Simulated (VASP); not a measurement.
# LaBi2ClO4: cell size against the level of theory, part 3 of 3

Aim: relax LaBi2ClO4 with several functionals and dispersion schemes, and compare the cells. The start is a computed cell from the Materials Project.

VASP 6.6.1, plane waves and PAW; the level of theory is named at each step.

So far. Step 3 (Relaxation with PBEsol): It ends at 17.40 Å³/atom, -6.3 % from the start, with 0.00 GPa left. The conventional cell has a = 3.934 and c = 8.992 Å. Step 4 (Relaxation with r2SCAN): It ends at 17.87 Å³/atom, -3.7 % from the start, with 0.03 GPa left. The conventional cell has a = 3.955 and c = 9.139 Å.

**5. Relaxation with r2SCAN + rVV10**

This step: r2SCAN with rVV10; plane waves and PAW (La, Bi_d, Cl, O) (VASP 6.6.1).

LUSE_VDW switches on a nonlocal correlation term for dispersion.

Contents of INCAR:

```
SYSTEM = LaBi2ClO4
PREC = Accurate
ENCUT = 560
EDIFF = 1E-06
NELM = 100
ISMEAR = -1
SIGMA = 0.05
LREAL = .FALSE.
ALGO = Normal
METAGGA = R2SCAN
LUSE_VDW = .TRUE.
IVDW_NL = 2
BPARAM = 11.95
CPARAM = 0.0093
LASPH = .TRUE.
NBANDS = 44
LORBIT = 11
LWAVE = .FALSE.
LCHARG = .FALSE.
KPAR = 4
NCORE = 2
IBRION = 2
NSW = 60
ISIF = 3
EDIFFG = -0.01
```

Contents of POSCAR:

```
LaBi2ClO4
1.0
    3.9888970000      0.0000000000      0.0000000000
    0.0000000000      3.9888970000      0.0000000000
    0.0000000000      0.0000000000      9.3331850000
La Bi Cl O
1 2 1 4
Direct
    0.0000000000      0.0000000000      0.0000000000
    0.5000000000      0.5000000000      0.2783770000
    0.5000000000      0.5000000000      0.7216230000
    0.0000000000      0.0000000000      0.5000000000
    0.0000000000      0.5000000000      0.1616560000
    0.0000000000      0.5000000000      0.8383440000
    0.5000000000      0.0000000000      0.1616560000
    0.5000000000      0.0000000000      0.8383440000
```

Contents of KPOINTS:

```
Automatic mesh
0
Gamma
5 5 2
0 0 0
```

The projector-augmented-wave data sets are La, Bi_d, Cl and O (PBE family, release 64).

Started as:

```console
$ mpirun -np 8 vasp_std
```

What it wrote:

```text
[banner, memory and clock lines left out]
running    8 mpi-ranks, on    1 nodes
[...]
|                                                                             |
|               ----> ADVICE to this user running VASP <----                  |
|                                                                             |
|     You have switched on vdW-DFT.                                           |
|     This routine was written and supplied by Jiri Klimes. We recommend      |
|     that you carefully read and cite the following publications:            |
|       J. Klimes, D.R. Bowler, A. Michelides                                 |
|          J. Phys.: Cond Matt. 22 022201 (2010)                              |
|       J. Klimes, D.R. Bowler, A. Michelides                                 |
|          Phys. Rev. B. 83, 195131 (2011)                                    |
|     and references therein.                                                 |
|                                                                             |

[...]
Total rVV10 correction in eV:      1.8696792    74.9123085
Total rVV10 correction in eV:      1.8696813    74.9123086
Total rVV10 correction in eV:      1.8696813    74.9123086
Total rVV10 correction in eV:      1.8696813    74.9123086
Total rVV10 correction in eV:      1.8696813    74.9123086
   1 F= -.19230491E+03 E0= -.19230491E+03  d E =-.192305E+03
[... from here on, the cycles between the ionic steps are left out ...]
   2 F= -.19229418E+03 E0= -.19229418E+03  d E =0.107357E-01
   3 F= -.19235991E+03 E0= -.19235991E+03  d E =-.549969E-01
   4 F= -.19236942E+03 E0= -.19236942E+03  d E =-.950942E-02
   5 F= -.19237914E+03 E0= -.19237914E+03  d E =-.192269E-01
   6 F= -.19238507E+03 E0= -.19238507E+03  d E =-.593544E-02
   7 F= -.19239602E+03 E0= -.19239602E+03  d E =-.168838E-01
   8 F= -.19238617E+03 E0= -.19238617E+03  d E =-.702780E-02
   9 F= -.19239754E+03 E0= -.19239754E+03  d E =-.184066E-01
  10 F= -.19239796E+03 E0= -.19239796E+03  d E =-.420346E-03
  11 F= -.19239799E+03 E0= -.19239799E+03  d E =-.442687E-03
  12 F= -.19239812E+03 E0= -.19239812E+03  d E =-.137171E-03
 trial-energy change:   -0.000137  1 .order   -0.000131   -0.000273    0.000010
 step:   0.7104(harm=  0.7077)  dis= 0.00179  next Energy=  -192.398124 (dE=-0.137E-03)
 reached required accuracy - stopping structural energy minimisation
```

Run time: 18 min. Hardware: 8 MPI ranks of Intel Xeon Platinum 8259CL at 2.50GHz (Skylake/Cascade Lake), shared host; peak memory 3.1 GiB.

OUTCAR, selected parts (step 5):

```text
  Total       -0.0344786     -0.0344786     -0.0417137      0.0000000      0.0000000      0.0000000
  in kB       -0.3926909     -0.3926909     -0.4750949      0.0000000      0.0000000      0.0000000
  external PRESSURE =      -0.4201589 kB  Pullay stress =       0.0000000 kB

 POSITION                                       TOTAL-FORCE (eV/Angst)
 -----------------------------------------------------------------------------------
      0.00000      0.00000     -0.00000         0.000000     -0.000000      0.000000
      1.97185      1.97185      2.58838         0.000000     -0.000000      0.008948
      1.97185      1.97185      6.45649        -0.000000      0.000000     -0.008948
      0.00000     -0.00000      4.52244         0.000000     -0.000000      0.000000
      0.00000      1.97185      1.51450        -0.000000      0.000000     -0.006675
      0.00000      1.97185      7.53038         0.000000     -0.000000      0.006675
      1.97185     -0.00000      1.51450        -0.000000      0.000000     -0.006675
      1.97185     -0.00000      7.53038         0.000000     -0.000000      0.006675
 -----------------------------------------------------------------------------------
    total drift:                               -0.000000     -0.000000     -0.000000

  FREE ENERGIE OF THE ION-ELECTRON SYSTEM (eV)
  ---------------------------------------------------
  free  energy   TOTEN  =      -192.3981239093 eV

  energy  without entropy=     -192.3981238965  energy(sigma->0) =     -192.39812390

[... 2 parts as in an earlier step ...]

[... 2 further parts left out ...]
[key lines of the parts left out:]
E-fermi :   5.6878
```

Relaxation path:

```tsv
step	energy less that of the first step (eV)	largest force (eV/Å)	pressure (GPa)	volume (Å³)
1	0.0000	0.3089	-3.61	148.50
2	0.0107	1.1028	4.11	139.68
3	-0.0550	0.3326	-0.17	144.19
4	-0.0645	0.2019	-0.06	143.46
5	-0.0742	0.2737	0.24	141.67
6	-0.0802	0.2244	0.22	141.43
7	-0.0911	0.0765	0.18	140.70
8	-0.0813	0.2121	0.18	139.25
9	-0.0926	0.0228	0.18	140.32
10	-0.0931	0.0327	-0.04	140.61
11	-0.0931	0.0366	-0.11	140.74
12	-0.0932	0.0089	-0.04	140.67
```

```tsv
conventional cell, symmetrised	before	after	change
a (Å)	3.989	3.944	-1.1 %
b (Å)	3.989	3.944	-1.1 %
c (Å)	9.333	9.045	-3.1 %
volume (Å³/atom)	18.56	17.58	-5.3 %
```

The atoms that moved most (Å, as changes of fractional coordinates times the final cell):

```tsv
atom	dx	dy	dz	length
Bi3	0.000	0.000	-0.070	0.070
Bi2	0.000	0.000	0.070	0.070
O7	0.000	0.000	0.052	0.052
O5	0.000	0.000	0.052	0.052
O6	0.000	0.000	-0.052	0.052
O8	0.000	0.000	-0.052	0.052
```

The relaxed structure:

```cif
data_structure
_symmetry_space_group_name_H-M 'P 1'
_symmetry_Int_Tables_number 1
_cell_length_a 3.9437
_cell_length_b 3.9437
_cell_length_c 9.0449
_cell_angle_alpha 90.000
_cell_angle_beta 90.000
_cell_angle_gamma 90.000
_cell_volume 140.67
loop_
_atom_site_label
_atom_site_type_symbol
_atom_site_fract_x
_atom_site_fract_y
_atom_site_fract_z
_atom_site_occupancy
La1 La 0.00000 0.00000 0.00000 1
Bi2 Bi 0.50000 0.50000 0.28617 1
Bi3 Bi 0.50000 0.50000 0.71383 1
Cl4 Cl 0.00000 0.00000 0.50000 1
O5 O 0.00000 0.50000 0.16744 1
O6 O 0.00000 0.50000 0.83256 1
O7 O 0.50000 0.00000 0.16744 1
O8 O 0.50000 0.00000 0.83256 1
```

It ends at 17.58 Å³/atom, -5.3 % from the start, with -0.04 GPa left. The conventional cell has a = 3.944 and c = 9.045 Å. Against plain r2SCAN, the dispersion term moves a by -0.3 % and c by -1.0 %.

**6. Relaxation with r2SCAN + D4**

This step: r2SCAN with D4; plane waves and PAW (La, Bi_d, Cl, O) (VASP 6.6.1).

A dispersion term adds the long-range attraction that semilocal functionals lack. D4 lets the coefficients depend on atomic charges too.

INCAR: that of step 5 with these lines changed.

```diff
@@ -10,6 +10,7 @@
 METAGGA = R2SCAN
-LUSE_VDW = .TRUE.
-IVDW_NL = 2
-BPARAM = 11.95
-CPARAM = 0.0093
+IVDW = 13
+VDW_S6 = 1
+VDW_S8 = 0.6018749
+VDW_A1 = 0.51559235
+VDW_A2 = 5.77342911
 LASPH = .TRUE.
```

POSCAR is that of step 5.

KPOINTS is that of step 5.

Started as:

```console
$ mpirun -np 8 vasp_std
```

What it wrote:

```text
[... set-up lines as in an earlier step ...]
 entering main loop
       N       E                     dE             d eps       ncg     rms          rms(c)
[... 17 cycles as in an earlier step ...]
   1 F= -.19498918E+03 E0= -.19498918E+03  d E =-.194989E+03
[... from here on, the cycles between the ionic steps are left out ...]
   2 F= -.19497770E+03 E0= -.19497770E+03  d E =0.114777E-01
   3 F= -.19504019E+03 E0= -.19504019E+03  d E =-.510110E-01
   4 F= -.19504748E+03 E0= -.19504748E+03  d E =-.728907E-02
   5 F= -.19505539E+03 E0= -.19505539E+03  d E =-.152061E-01
   6 F= -.19505989E+03 E0= -.19505989E+03  d E =-.450007E-02
   7 F= -.19506819E+03 E0= -.19506819E+03  d E =-.127972E-01
   8 F= -.19506096E+03 E0= -.19506096E+03  d E =-.556754E-02
   9 F= -.19506939E+03 E0= -.19506939E+03  d E =-.139934E-01
  10 F= -.19506983E+03 E0= -.19506983E+03  d E =-.445867E-03
  11 F= -.19506986E+03 E0= -.19506986E+03  d E =-.474838E-03
  12 F= -.19507000E+03 E0= -.19507000E+03  d E =-.143364E-03
 trial-energy change:   -0.000143  1 .order   -0.000152   -0.000289   -0.000015
 step:   0.7586(harm=  0.7490)  dis= 0.00169  next Energy=  -195.070005 (dE=-0.144E-03)
 reached required accuracy - stopping structural energy minimisation
```

The job ended after 6.8 min (8 MPI ranks; peak memory 2.1 GiB).

From OUTCAR (step 6):

```text
  Edisp (eV):   -0.84927

  Total      -0.01828    -0.01828    -0.03736     0.00000     0.00000     0.00000
  in kB      -0.20745    -0.20745    -0.42390     0.00000     0.00000     0.00000
  external pressure =       -0.28 kB  Pullay stress =        0.00 kB

 POSITION                                       TOTAL-FORCE (eV/Angst)
 -----------------------------------------------------------------------------------
      3.94515      3.94515      0.00000        -0.000000     -0.000000      0.000000
      1.97258      1.97258      2.58758         0.000000      0.000000      0.004677
      1.97258      1.97258      6.48495        -0.000000     -0.000000     -0.004677
      3.94515      3.94515      4.53626        -0.000000     -0.000000      0.000000
      0.00000      1.97258      1.51425        -0.000000     -0.000000     -0.005674
      0.00000      1.97258      7.55827         0.000000      0.000000      0.005674
      1.97258      0.00000      1.51425        -0.000000     -0.000000     -0.005674
      1.97258      0.00000      7.55827         0.000000      0.000000      0.005674
 -----------------------------------------------------------------------------------
    total drift:                                0.000000     -0.000000     -0.000000

  FREE ENERGIE OF THE ION-ELECTRON SYSTEM (eV)
  ---------------------------------------------------
  free  energy   TOTEN  =      -195.0700046031 eV

  energy  without entropy=     -195.0700045953  energy(sigma->0) =     -195.07000460

[... 2 parts as in an earlier step ...]

[... 2 further parts left out ...]
[key lines of the parts left out:]
E-fermi :   5.6881
```

It ends at 17.65 Å³/atom, -4.9 % from the start, with -0.03 GPa left. The conventional cell has a = 3.945 and c = 9.073 Å. Against plain r2SCAN, the dispersion term moves a by -0.3 % and c by -0.7 %.

**7. Relaxation with optB86b-vdW**

This step: optB86b-vdW; plane waves and PAW (La, Bi_d, Cl, O) (VASP 6.6.1).

optB86b-vdW pairs nonlocal correlation with a less repulsive exchange of B86b form.

INCAR: that of step 6 with these lines changed.

```diff
@@ -9,8 +9,7 @@
 ALGO = Normal
-METAGGA = R2SCAN
-IVDW = 13
-VDW_S6 = 1
-VDW_S8 = 0.6018749
-VDW_A1 = 0.51559235
-VDW_A2 = 5.77342911
+GGA = MK
+AGGAC = 0
+LUSE_VDW = .TRUE.
+PARAM1 = 0.1234
+PARAM2 = 1
 LASPH = .TRUE.
```

POSCAR is that of step 6.

KPOINTS is that of step 6.

Started as:

```console
$ mpirun -np 8 vasp_std
```

What it wrote:

```text
[banner, memory and clock lines left out]
running    8 mpi-ranks, on    1 nodes
[...]
[... a notice as in an earlier step ...]

 [... a notice as in an earlier step ...]

 LDA part: xc-table for (Slater+PW92), standard interpolation
 POSCAR, INCAR and KPOINTS ok, starting setup
[...]
entering main loop
       N       E                     dE             d eps       ncg     rms          rms(c)
DAV:   1     0.978331856767E+03    0.97833E+03   -0.35393E+04  1120   0.240E+03
DAV:   2     0.185445239810E+03   -0.79289E+03   -0.75068E+03  1128   0.554E+02
DAV:   3    -0.164140273502E+02   -0.20186E+03   -0.18681E+03  1392   0.253E+02
DAV:   4    -0.433358213114E+02   -0.26922E+02   -0.26658E+02  1604   0.929E+01
[...]
DAV:  14    -0.342362683012E+02    0.49612E-05   -0.24215E-04  1904   0.788E-02    0.806E-03
DAV:  15    -0.342362711794E+02   -0.28782E-05   -0.15905E-05  1392   0.243E-02    0.289E-03
DAV:  16    -0.342362716375E+02   -0.45812E-06   -0.14454E-06  1008   0.105E-02
   1 F= -.34236272E+02 E0= -.34236272E+02  d E =-.342363E+02
[... from here on, the cycles between the ionic steps are left out ...]
   2 F= -.34245368E+02 E0= -.34245368E+02  d E =-.909622E-02
   3 F= -.34259091E+02 E0= -.34259091E+02  d E =-.228198E-01
   4 F= -.34267523E+02 E0= -.34267523E+02  d E =-.843140E-02
   5 F= -.34273097E+02 E0= -.34273097E+02  d E =-.140054E-01
   6 F= -.34277790E+02 E0= -.34277789E+02  d E =-.469279E-02
   7 F= -.34287224E+02 E0= -.34287224E+02  d E =-.141274E-01
   8 F= -.34283932E+02 E0= -.34283931E+02  d E =-.108350E-01
   9 F= -.34289511E+02 E0= -.34289511E+02  d E =-.164145E-01
  10 F= -.34291495E+02 E0= -.34291495E+02  d E =-.198387E-02
  11 F= -.34291719E+02 E0= -.34291718E+02  d E =-.220718E-02
  12 F= -.34291719E+02 E0= -.34291719E+02  d E =-.220799E-02
[...]
reached required accuracy - stopping structural energy minimisation
```

Elapsed: 11 min, on 8 MPI ranks; peak memory 3.5 GiB.

OUTCAR, selected parts (step 7):

```text
  Total       -0.0103766     -0.0103766      0.0325388      0.0000000      0.0000000     -0.0000000
  in kB       -0.1170817     -0.1170817      0.3671435      0.0000000      0.0000000     -0.0000000
  external PRESSURE =       0.0443267 kB  Pullay stress =       0.0000000 kB

 POSITION                                       TOTAL-FORCE (eV/Angst)
 -----------------------------------------------------------------------------------
      0.00000      0.00000      0.00000        -0.000000     -0.000000      0.000000
      1.98049      1.98049      2.59338         0.000000      0.000000      0.008890
      1.98049      1.98049      6.45705        -0.000000     -0.000000     -0.008890
      0.00000      0.00000      4.52522        -0.000000     -0.000000      0.000000
      0.00000      1.98049      1.50837         0.000000      0.000000      0.001813
      0.00000      1.98049      7.54207        -0.000000     -0.000000     -0.001813
      1.98049      0.00000      1.50837         0.000000      0.000000      0.001813
      1.98049      0.00000      7.54207        -0.000000     -0.000000     -0.001813
 -----------------------------------------------------------------------------------
    total drift:                                0.000000      0.000000      0.000000

  FREE ENERGIE OF THE ION-ELECTRON SYSTEM (eV)
  ---------------------------------------------------
  free  energy   TOTEN  =       -34.2917193667 eV

  energy  without entropy=      -34.2917188447  energy(sigma->0) =      -34.29171911

[... 2 parts as in an earlier step ...]

[... 2 further parts left out ...]
[key lines of the parts left out:]
E-fermi :   5.5359
```

It ends at 17.75 Å³/atom, -4.4 % from the start, with 0.00 GPa left. The conventional cell has a = 3.961 and c = 9.050 Å.

**8. The cells as a table**

This step: relaxed cells at several levels; plane waves and PAW (VASP 6.6.1).

This step runs nothing: it gathers the runs above.

Lengths are those of the conventional cell; cost is the wall time of each run, as given at its step, times its ranks, without the set-up around it. Results by level, by row:

```tsv
level	volume (Å³/atom)	change from the start (%)	a (Å)	c (Å)	cost (core minutes)
LDA	16.9	-9	3.902	8.879	14.9
PBEsol	17.4	-6.3	3.934	8.992	19.7
r2SCAN	17.87	-3.7	3.955	9.139	57.3
r2SCAN + rVV10	17.58	-5.3	3.944	9.045	142
r2SCAN + D4	17.65	-4.9	3.945	9.073	54.3
optB86b-vdW	17.75	-4.4	3.961	9.05	84.1
```

**9. What came out**

```yaml
volume_lda: 16.90 Å³/atom
volume_pbesol: 17.40 Å³/atom
volume_r2scan: 17.87 Å³/atom
volume_r2scan_rvv10: 17.58 Å³/atom
volume_r2scan_d4: 17.65 Å³/atom
volume_optb86b_vdw: 17.75 Å³/atom
```

In words: For LaBi2ClO4 the levels give volumes between 16.90 Å³/atom (LDA) and 17.87 Å³/atom (r2SCAN), a spread of 5.8 %, while the cost of the finished runs spans a factor of 9.5. The costs hold the number of ionic steps as well as the price of the functional. Adding rVV10 to r2SCAN changes the volume by -1.6 % (a by -0.3 % and c by -1.0 %). Adding D4 to r2SCAN changes the volume by -1.2 % (a by -0.3 % and c by -0.7 %). Within 0.02 Å all end in space group P4/mmm; the runs can't lower the symmetry of the start. Spin-orbit coupling is left out. Each is a single relaxation on the plane waves of the start cell, so larger changes of volume carry a basis-set error that was not tested here. Zero-point and thermal expansion are not included.

[Lines on the potential files, build, host, timing and source positions are cut from VASP's logs without a mark.]

[Logs are printed without paths, hosts, clocks, repeated set-up lines and the standing remarks that a program may print on its own settings, such as how far it seeks lower states.]

[Hosts, paths, dates, database ids (printed as entryN), source tags and the programs' standing remarks are cut or masked in the printed files.]

[A measured line is paired with the nearest computed mode of its activity, which favours agreement.]

[In band tables of VASP the shares of atoms and orbitals are scaled to a sum of 1 inside the atoms' spheres.]
